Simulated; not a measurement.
# Nb2NOF MXene monolayer in a perpendicular field, part 2 of 2

Aim: how the Nb2NOF MXene monolayer screens a field along its normal, and what the field does to its bands. A positive field points along +c.

Plane-wave DFT, PBE-D3(BJ), built-in PAW.

So far. Step 2 (Relaxing the slab): The lattice constant a goes from 3.079 to 3.142 Å.

## (3) Atoms held, field 0

A sawtooth potential applies the field, turning back in the middle of the vacuum. With the dipole correction the typed value is the field outside the slab. The induced dipole is small, so the SCF threshold is tight.

The cell differs from the one that the last finished run ended in (c 40.227 → 22.728 Å).

input.yaml

```yaml
crystal:
  lattice:
    - [3.1415860306, 0.0, 0.0]
    - [-1.5707930153, 2.7206933107, 0.0]
    - [0.0, 0.0, 22.7276069785]
  atoms:
    - { symbol: F, position: [0.3333333333, 0.6666666667, 0.3959941761] }
    - { symbol: Nb, position: [0.6666666667, 0.3333333333, 0.457876931] }
    - { symbol: "N", position: [0.0, 0.0, 0.5044440725] }
    - { symbol: Nb, position: [0.3333333333, 0.6666666667, 0.5578833794] }
    - { symbol: O, position: [0.6666666667, 0.3333333333, 0.6040058239] }
kpoints:
  mp_grid: { grid: [18, 18, 1] }
  band_path:
    path: [[0, 0, 0], [0.5, 0, 0], [0.33333333, 0.33333333, 0], [0, 0, 0]]
    npoints: 16
hamiltonian:
  xc: pbe
  dispersion: d3bj
scf:
  occupations: { method: fermi_dirac, width: 0.02585 }
  convergence: { dr2_threshold: 1.0e-10 }
efield:
  axis: 3
  dipole_correction: true
  ramp_position: 0.97
  ramp_width: 0.06
  amplitude: 0
output:
  dos: { projected: true, e_range: [-6, 5] }
  write_potential: true
  write_density: true
  volumetric_format: npy
  elf: true
```

On the command line:

```bash
> dft run input.yaml --threads 2 --pin off --max-ram 3072MiB --backend cpu --events-out ev --progress --plain --runs-dir out
```

Numbers of over 12 decimals in the logs are rounded to 6 here.

The program printed:

```text
[...]
Crystal: 5 atoms, lattice volume = 194.259 Å³
Basis set: ecut = 420 eV, 3771 PW (Γ)
Bands: 27, of which v1, the nominal top of the filled ones, is band 22 counted from 1 (21 counted from 0)
Symmetry: 6 space group operations
[...]
k-points: 37 of 324 (time reversal used)
[...]
SCF iter   1: F=—  HF=-10869.450593 eV  |F-HF|=—  |Δ(HF+E_count)|=         —  Δρ=6.45e-3  dr2=3.00e-1  ethr=1.77e-3  p=-0.057 e·Å  D=-5.32e-2 V/Å  ΔV_dip=1.21 eV  dr2_dipole=5.25e-2  V_vac-E_F(+/−)=5.57/4.36 eV  ⟨swp⟩=9.6  Hψ=6036  notcnv=0
efield: sawtooth ramp at fractional position 0.9700 (set: `efield.ramp_position`, or a place that a band, a saddle search or an elastic batch's reference lends), width 0.0600; the density the first Hamiltonian is built on has a dipole p = -0.057 e·Å; the dipole correction subtracts the counter field D = -5.32e-2 V/Å, which shifts the + side's vacuum level by +1.21 eV against the − side's; the planar-averaged density in the ramp window peaks in size at 1.5e-5 e/Å³
[...]
SCF iter   2: F=—  HF=-10869.456696 eV  |F-HF|=—  |Δ(HF+E_count)|=   6.10e-3  Δρ=4.98e-3  dr2=3.75e-1  ethr=6.81e-4  p=-0.022 e·Å  D=-2.09e-2 V/Å  ΔV_dip=0.47 eV  dr2_dipole=7.49e-2  V_vac-E_F(+/−)=5.05/4.57 eV  ⟨swp⟩=2.9  Hψ=1556  notcnv=0  defer=15
[...]
SCF iter  11: F=-10869.437273 eV  HF=-10869.437273 eV  |F-HF|=1.64e-11  |Δ(HF+E_count)|=  1.46e-11  Δρ=1.68e-7  dr2=4.87e-11  ethr=1.00e-12  p=-0.043 e·Å  D=-4.02e-2 V/Å  ΔV_dip=0.91 eV  dr2_dipole=4.95e-12  V_vac-E_F(+/−)=5.39/4.48 eV  ⟨swp⟩=5.0  Hψ=4183  notcnv=0
SCF 1 converged in 11 iterations: F = -10869.437273 eV  dr2 = 4.87e-11
[...]
NSCF: frozen V_eff on 49 k-points
efield: sawtooth ramp at fractional position 0.9700 (kept from the solve that this one continues, or follows in the run), width 0.0600; the density the first Hamiltonian is built on has a dipole p = -0.043 e·Å; the dipole correction subtracts the counter field D = -4.02e-2 V/Å, which shifts the + side's vacuum level by +0.91 eV against the − side's; the planar-averaged density in the ramp window peaks in size at 2.4e-6 e/Å³
[...]
SCF converged after 11 iterations
Free energy (F): -10869.437273 eV
[...]
Internal energy: -10869.434197 eV  (E = F + TS)
E sigma→0 (E₀):  -10869.435735 eV
Entropy (-TS):   -0.003075 eV (-0.615 meV/atom)
Fermi energy:    1.110160 eV
Dipole field:    D = -0.040214 V/Å  (p = -0.043171 e·Å, saw-weighted, corrected)
Work function:   Φ+ = 5.3917 eV   Φ− = 4.4778 eV
Levels:          The Fermi level and band energies are counted from a zero that moves with the ramp; work functions are not
[...]
--- Band table (eV; the first three rows and the last of 37) ---
  k-point 0: bands = [... 18 lower, -3.4732, -3.4198, -0.4425, -0.4425, 0.7088, 2.2215, 2.2215, 2.3051, ... 1 higher]
  k-point 1: bands = [... 18 lower, -3.5075, -3.2559, -0.4948, -0.3801, 0.6953, 2.0848, 2.2803, 2.5299, ... 1 higher]
  k-point 2: bands = [... 18 lower, -3.5915, -3.1244, -0.6345, -0.1991, 0.6419, 2.0571, 2.4333, 2.7644, ... 1 higher]
  k-point 36: bands = [... 18 lower, -3.5314, -3.4522, 0.1640, 0.3998, 0.8261, 2.5778, 2.9192, 3.4738, ... 1 higher]
```

Run time: 12 s. Hardware: 2 threads of Intel Xeon Platinum 8375C at 2.90GHz (Ice Lake), shared host; peak memory 0.6 GiB.

Numbers from this step:

```yaml
energy_at_zero_smearing: -10869.4357 eV
work_function_upper_face: 5.392 eV
work_function_lower_face: 4.478 eV
dipole_along_the_normal: -0.04317 e·Å
step_between_the_vacuum_levels: 0.9140 eV
```

Running mean over a fixed 2.7 Å (it still follows the layers) of the planar mean; the ramp of the sawtooth is left out. The electron's electrostatic potential energy less the Fermi level by z:

z (Å), electron's electrostatic potential energy less the Fermi level (eV) and a bar from the least value:
```
      3.0        4.5 #############################
      3.5        4.5 #############################
      4.0        4.5 #############################
      4.5        4.5 #############################
      5.0        4.5 #############################
      5.5        4.5 #############################
      6.0        4.5 #############################
      6.5        4.5 #############################
      7.0        4.3 #############################
      7.5        3.3 ###########################
      8.0        1.3 ########################
      8.5       -1.0 #####################
      9.0       -5.2 ###############
      9.5       -9.6 #########
     10.0      -12.5 #####
     10.5      -13.7 ###
     11.0      -15.0 ##
     11.5      -16.2 
     12.0      -15.5 #
     12.5      -14.3 ###
     13.0      -12.4 #####
     13.5       -9.5 #########
     14.0       -5.1 ###############
     14.5       -0.5 ######################
     15.0        2.8 ##########################
     15.5        4.8 #############################
     16.0        5.3 ##############################
     16.5        5.4 ##############################
     17.0        5.4 ##############################
     17.5        5.4 ##############################
     18.0        5.4 ##############################
     18.5        5.4 ##############################
     19.0        5.4 ##############################
     19.5        5.4 ##############################
```

The density of states has structure finer than the step of the table below, so its rows give means over 0.2 eV, whole bins alone (the curve runs from -6 to 1.53 eV). Peaks (eV: height): -5.67: 3.83, -4.84: 16.2, -4.46: 11.3, -4.18: 5.91, -2.39: 4.27, 1.20: 7.66, 1.44: 13.8.

The density of states by energy, zero at the Fermi level; means over each step:

| energy (eV) | density of states (states/eV a cell) |
| --- | --- |
| -5.8 | 2.35 |
| -5.6 | 2.63 |
| -5.4 | 1.08 |
| -5.2 | 0.296 |
| -5.0 | 0.831 |
| -4.8 | 8.47 |
| -4.6 | 3.46 |
| -4.4 | 4.65 |
| -4.2 | 2.46 |
| -4.0 | 0 |
| -3.8 | 0 |
| -3.6 | 0 |
| -3.4 | 0 |
| -3.2 | 0 |
| -3.0 | 0 |
| -2.8 | 0 |
| -2.6 | 0 |
| -2.4 | 1.75 |
| -2.2 | 2.21 |
| -2.0 | 2.09 |
| -1.8 | 2.25 |
| -1.6 | 1.10 |
| -1.4 | 1.45 |
| -1.2 | 1.62 |
| -1.0 | 1.19 |
| -0.8 | 1.01 |
| -0.6 | 1.16 |
| -0.4 | 2.05 |
| -0.2 | 1.29 |
| 0.0 | 1.31 |
| 0.2 | 1.20 |
| 0.4 | 1.23 |
| 0.6 | 1.35 |
| 0.8 | 1.73 |
| 1.0 | 4.11 |
| 1.2 | 5.23 |
| 1.4 | 5.81 |

Projected DOS per atom over height of the atomic layer and energy from the Fermi level. Layers: F Nb N Nb O from below.

Values in states/eV, 22 rows by 5 columns, each cell a mean:
```
0.12 1.94 0.47 2.15 0.24
0.08 1.84 0.34 1.79 0.10
0.04 0.79 0.11 0.54 0.02
0.05 0.68 0.08 0.36 0.03
0.06 0.73 0.08 0.35 0.04
0.09 1.00 0.09 0.51 0.10
0.06 0.60 0.05 0.33 0.07
0.05 0.61 0.05 0.40 0.08
0.05 0.70 0.06 0.56 0.10
0.10 0.83 0.09 0.51 0.21
0.09 0.91 0.11 0.53 0.45
0.03 0.53 0.11 0.32 0.54
0.00 0.00 0.00 0.00 0.00
0.00 0.00 0.00 0.00 0.00
0.00 0.00 0.00 0.00 0.00
0.00 0.00 0.00 0.00 0.00
0.05 0.11 0.23 0.12 0.78
0.12 0.30 0.61 0.40 2.88
0.13 0.26 0.52 0.97 4.18
0.02 0.03 0.05 0.05 0.12
0.18 0.21 0.29 0.32 0.69
0.19 0.22 0.30 0.62 1.11
```
Columns: height of the atomic layer (Å) from 9 to 13.7 (not evenly spaced); rows upwards: energy from the Fermi level (eV) from -5.96 to 1.51.

The electronic bands at the labelled points (eV, zero at the Fermi level):

| point | band 19 | band 20 | band 21 | band 22 | band 23 | band 24 | band 25 | band 26 |
| --- | --- | --- | --- | --- | --- | --- | --- | --- |
| Γ | -4.58 | -4.53 | -1.55 | -1.55 | -0.40 | 1.11 | 1.11 | 1.19 |
| halfway | -4.85 | -4.33 | -2.20 | -0.43 | -0.37 | 1.14 | 1.73 | 1.86 |
| M | -4.93 | -4.61 | -2.42 | 0.98 | 1.16 | 1.27 | 1.99 | 2.37 |
| halfway | -4.82 | -4.44 | -2.06 | 0.27 | 0.52 | 1.38 | 1.99 | 2.28 |
| K | -4.64 | -4.56 | -0.95 | -0.71 | -0.28 | 1.47 | 1.81 | 2.36 |
| halfway | -4.88 | -4.27 | -1.76 | -1.47 | 0.63 | 1.51 | 1.57 | 1.82 |
| Γ | -4.58 | -4.53 | -1.55 | -1.55 | -0.40 | 1.11 | 1.11 | 1.19 |

ELF in the ca plane at fractional y = 0.333, with atoms of Nb and O within 0.2 Å of it. It is the smooth field of the valence electrons, not physical close to the nuclei.

Values, 5 rows by 16 columns, each cell a mean:
```
0.00 0.00 0.01 0.07 0.30 0.60 0.27 0.20 0.70 0.59 0.08 0.00 0.00 0.00 0.00 0.00
0.00 0.00 0.00 0.02 0.53 0.53 0.32 0.33 0.62 0.75 0.15 0.00 0.00 0.00 0.00 0.00
0.00 0.00 0.01 0.09 0.31 0.59 0.26 0.21 0.69 0.59 0.09 0.00 0.00 0.00 0.00 0.00
0.00 0.00 0.06 0.38 0.22 0.24 0.39 0.26 0.21 0.13 0.01 0.00 0.00 0.00 0.00 0.00
0.00 0.00 0.06 0.39 0.22 0.24 0.41 0.25 0.18 0.12 0.01 0.00 0.00 0.00 0.00 0.00
```
Columns run along c (16.0 Å, from fractional 0.23 to 0.93 of the cell), rows up along a (3.1 Å). Atoms in or near the plane, at fractional coordinates: Nb at (0.46, 0.67), O at (0.60, 0.67).

Electrostatic potential energy in the ca plane at fractional y = 0.333, with atoms of Nb and O within 0.2 Å of it. With pseudopotentials it is smooth inside the atoms' cores, unlike the true potential.

Values in eV, 5 rows by 16 columns, each cell a mean:
```
  6   6   6   3 -16 -39  -6  -3 -14   3   6   6   6   6   6   6
  6   6   5   3 -29 -51 -12   0 -41  -6   6   6   6   6   6   6
  6   6   6   3 -16 -39  -6  -3 -15   2   6   6   6   6   6   6
  6   6   6   4  -1  -6  -4 -15  -3   5   6   6   6   6   6   6
  6   6   6   4  -1  -5  -4 -15  -3   5   6   6   6   6   6   6
```
Columns run along c (16.0 Å, from fractional 0.23 to 0.93 of the cell; values clipped at the 3rd and 97th percentile), rows up along a (3.1 Å). Atoms in or near the plane, at fractional coordinates: Nb at (0.46, 0.67), O at (0.60, 0.67).

Valence density in the ca plane at fractional y = 0.333, with atoms of Nb and O within 0.2 Å of it. It is the smooth field of the valence electrons, not physical close to the nuclei.

Values in e/Å³, 5 rows by 16 columns, each cell a mean:
```
0.0 0.0 0.0 0.0 0.0 0.0 0.2 2.4 1.1 0.3 1.0 1.1 0.0 0.0 0.0 0.0
0.0 0.0 0.0 0.0 0.0 0.0 0.4 4.4 2.2 0.2 2.7 3.6 0.1 0.0 0.0 0.0
0.0 0.0 0.0 0.0 0.0 0.0 0.2 2.4 1.1 0.3 1.1 1.2 0.0 0.0 0.0 0.0
0.0 0.0 0.0 0.0 0.0 0.1 0.3 0.3 0.5 0.6 0.5 0.1 0.0 0.0 0.0 0.0
0.0 0.0 0.0 0.0 0.0 0.1 0.3 0.3 0.5 0.6 0.5 0.1 0.0 0.0 0.0 0.0
```
Columns run along c (16.0 Å, from fractional 0.13 to 0.83 of the cell), rows up along a (3.1 Å). Atoms in or near the plane, at fractional coordinates: Nb at (0.46, 0.67), O at (0.60, 0.67).

The work function of the upper face is 5.39 eV.

## (4) Single point, field 0.1 V/Å

Edit input.yaml of step 3 so:

```diff
@@ -27,5 +27,4 @@
   ramp_width: 0.06
-  amplitude: 0
+  amplitude: 0.1
 output:
-  dos: { projected: true, e_range: [-6, 5] }
   write_potential: true
@@ -33,2 +32 @@
   volumetric_format: npy
-  elf: true
```

The program printed:

```text
[...]
Crystal: 5 atoms, lattice volume = 194.259 Å³
Basis set: ecut = 420 eV, 3771 PW (Γ)
Bands: 27, of which v1, the nominal top of the filled ones, is band 22 counted from 1 (21 counted from 0)
Symmetry: 6 space group operations
[...]
k-points: 37 of 324 (time reversal used)
[...]
k-point 0: bands = [... 18 lower, -3.4555, -3.3958, -0.4284, -0.4284, 0.7216, 2.2349, 2.2349, 2.3168, ... 1 higher]
  k-point 1: bands = [... 18 lower, -3.4894, -3.2337, -0.4810, -0.3662, 0.7088, 2.0959, 2.2937, 2.5438, ... 1 higher]
  k-point 2: bands = [... 18 lower, -3.5725, -3.1017, -0.6207, -0.1856, 0.6557, 2.0677, 2.4469, 2.7794, ... 1 higher]
  k-point 36: bands = [... 18 lower, -3.5026, -3.4253, 0.1758, 0.4107, 0.8403, 2.5930, 2.9320, 3.4870, ... 1 higher]
[key lines of the parts left out:]
SCF converged after 13 iterations
Free energy (F): -10869.434227 eV
Fermi energy:    1.122061 eV
Dipole field:    D = -0.016523 V/Å  (p = -0.017739 e·Å, saw-weighted, corrected)
```

The job ended after 13 s (2 threads; peak memory 0.58 GiB).

The dipole is -0.0177 e·Å, 0.0254 e·Å from its value without field.

## (5) Atoms held, field -0.1 V/Å

Edit input.yaml of step 4 so:

```diff
@@ -27,3 +27,3 @@
   ramp_width: 0.06
-  amplitude: 0.1
+  amplitude: -0.1
 output:
```

The program printed:

```text
[...]
Crystal: 5 atoms, lattice volume = 194.259 Å³
Basis set: ecut = 420 eV, 3771 PW (Γ)
Bands: 27, of which v1, the nominal top of the filled ones, is band 22 counted from 1 (21 counted from 0)
Symmetry: 6 space group operations
[...]
k-points: 37 of 324 (time reversal used)
[...]
k-point 0: bands = [... 18 lower, -3.4912, -3.4441, -0.4569, -0.4569, 0.6954, 2.2078, 2.2078, 2.2927, ... 1 higher]
  k-point 1: bands = [... 18 lower, -3.5259, -3.2784, -0.5091, -0.3944, 0.6813, 2.0731, 2.2665, 2.5154, ... 1 higher]
  k-point 2: bands = [... 18 lower, -3.6108, -3.1475, -0.6487, -0.2131, 0.6276, 2.0459, 2.4194, 2.7488, ... 1 higher]
  k-point 36: bands = [... 18 lower, -3.5606, -3.4795, 0.1519, 0.3883, 0.8115, 2.5622, 2.9061, 3.4601, ... 1 higher]
[key lines of the parts left out:]
SCF converged after 13 iterations
Free energy (F): -10869.442861 eV
Fermi energy:    1.097815 eV
Dipole field:    D = -0.063907 V/Å  (p = -0.068607 e·Å, saw-weighted, corrected)
```

Run time: 13 s. Hardware: 2 threads; peak memory 0.56 GiB; 25 s of CPU time.

The dipole is -0.0686 e·Å, -0.0254 e·Å from its value without field.

## (6) Response, atoms held

This step: plane-wave DFT, PBE-D3(BJ), built-in PAW; response to a field along the normal, atoms held.

The dipoles give the slope, and the difference of two potentials shows where the field is screened.

Numbers from this step:

| Property | Result |
| --- | --- |
| equivalent conductor thickness p/(ε₀AE) | 5.385 Å |
| distance between the outer atoms | 4.728 Å |

Dipole of the cell against applied field:

| applied field (V/Å) | dipole of the cell (e·Å) |
| --- | --- |
| -0.1000 | -0.0686 |
| 0.0000 | -0.0432 |
| 0.1000 | -0.0177 |

Local field over the applied field, running mean. From the potentials at -0.1 and 0.1 V/Å; running mean over 2.5 Å. Local field over applied field against z:

z (Å), local field over applied field and a bar:
```
      4.5      1.000 ##############################
      5.0      1.000 ##############################
      5.5      0.999 ##############################
      6.0      0.996 ##############################
      6.5      0.985 ##############################
      7.0      0.951 #############################
      7.5      0.869 ##########################
      8.0      0.747 ######################
      8.5      0.601 ##################
      9.0      0.446 #############
      9.5      0.291 ########
     10.0      0.172 #####
     10.5      0.089 ##
     11.0      0.041 #
     11.5      0.014 
     12.0      0.018 
     12.5      0.052 #
     13.0      0.128 ###
     13.5      0.250 #######
     14.0      0.414 ############
     14.5      0.590 ##################
     15.0      0.754 #######################
     15.5      0.884 ##########################
     16.0      0.958 #############################
     16.5      0.987 ##############################
     17.0      0.996 ##############################
     17.5      0.999 ##############################
     18.0      1.000 ##############################
     18.5      1.000 ##############################
```

The induced electron density oscillates, so the rows of the table below give means over windows of 0.5 Å about each position, cut where the curve ends. Its maxima inside the range that stand out by 2 % of the span (Å: e/Å³ per V/Å): 8.38: 0.00328, 9.09: 0.00205, 10.23: 0.00146, 12.36: -1.3e-4, 13.07: -1.2e-4, 13.78: -0.00167. Its minima: 8.95: 0.00155, 9.52: 5.8e-4, 11.93: -5.7e-4, 12.64: -5.3e-4, 13.49: -0.00218, 14.35: -0.00367.

Electrons, planar mean, per unit field. Table of induced electron density by z; means over each step:

| z (Å) | induced electron density (e/Å³ per V/Å) |
| --- | --- |
| 4.5 | 3.6e-7 |
| 5.0 | 1.2e-6 |
| 5.5 | 4.3e-6 |
| 6.0 | 1.5e-5 |
| 6.5 | 5.9e-5 |
| 7.0 | 2.1e-4 |
| 7.5 | 7.3e-4 |
| 8.0 | 0.00202 |
| 8.5 | 0.00286 |
| 9.0 | 0.00180 |
| 9.5 | 9.2e-4 |
| 10.0 | 0.00117 |
| 10.5 | 0.00109 |
| 11.0 | 5.4e-4 |
| 11.5 | -2.6e-4 |
| 12.0 | -4.3e-4 |
| 12.5 | -3.3e-4 |
| 13.0 | -3.5e-4 |
| 13.5 | -0.00179 |
| 14.0 | -0.00243 |
| 14.5 | -0.00327 |
| 15.0 | -0.00170 |
| 15.5 | -6.1e-4 |
| 16.0 | -1.9e-4 |
| 16.5 | -5.4e-5 |
| 17.0 | -1.4e-5 |
| 17.5 | -3.9e-6 |
| 18.0 | -1.0e-6 |
| 18.5 | -3.3e-7 |

By hand: between -0.1 and 0.1 V/Å the dipole changes by 0.05087 e·Å, a slope of 0.2543 e·Å²/V. A perfect conductor of thickness t has p = ε₀AEt, so t = 180.95 × 0.2543 / 8.547 = 5.38 Å (e/ε₀ = 180.95 V·Å, A in Å²).

The induced dipole is that of a conductor 5.38 Å thick.

## (7) Summary of results

```yaml
gap_without_field: none
work_function_upper_face: 5.39 eV
step_between_the_vacuum_levels: 0.914 eV
equivalent_conductor_thickness_atoms_held: 5.38 Å
```

**Reading.** The induced dipole equals that of a perfect conductor 5.38 Å thick, while the outer atoms lie 4.73 Å apart. The two faces differ: the vacuum level above lies 0.91 eV higher than the one below. There is no gap over 0.03 eV, with or without the field. The main runs have no spin polarisation; a magnetic state could lie lower and would change these results. Spin-orbit coupling is left out. The MXene's terminations sit over the metal atoms of its far layer; the site over carbon or nitrogen, which some compounds prefer, was not run.

[Logs are printed without paths, hosts, clocks, repeated set-up lines and the standing remarks that a program may print on its own settings, such as how far it seeks lower states.]

[Hosts, paths, dates, database ids (printed as entryN), source tags and the programs' standing remarks are cut or masked in the printed files.]

[Maps of the electrostatic potential energy from the program leave out the sawtooth potential of an applied field or a dipole correction, so their vacuum need not be flat; planar profiles and work functions include it.]

[The density of states shown here was stored with 400 of the rows of the run's finer table, so its peaks can read low, often by over a quarter, or be missed, and its means over a window can be off by a tenth or more.]
